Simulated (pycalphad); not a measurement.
## Phase fractions of Ta-2.9Al (at.%)

Computed with pycalphad from the COST 507 light-alloy database (1999), at 1 atm. No gas phase is included, though pure Al would boil below 3050 K. The data set is of 1999 and partly superseded. Phase fractions are per mole of atoms. Diffusion is slow at the low end, where real alloys seldom reach equilibrium.

| T (K) | BCC_A2 | LIQUID | SIGMA |
|---|---|---|---|
| 3050 | 0.889 | 0.111 | - |
| 2900 | 0.987 | 0.013 | - |
| 1325 | 1.000 | - | - |
| 1175 | … | - | … |
| 1025 | … | - | … |
| 875 | 0.920 | - | 0.080 |
| 725 | 0.905 | - | 0.095 |
| 575 | 0.896 | - | 0.104 |

Problem. Complete the blanks.

Solution. 
- 1175, BCC_A2: 0.968
- 1175, SIGMA: 0.032
- 1025, BCC_A2: 0.941
- 1025, SIGMA: 0.059

Database names, with the compositions (at.%) that they take in these runs: SIGMA: Ta 73 Al 27. BCC_A2 is bcc.
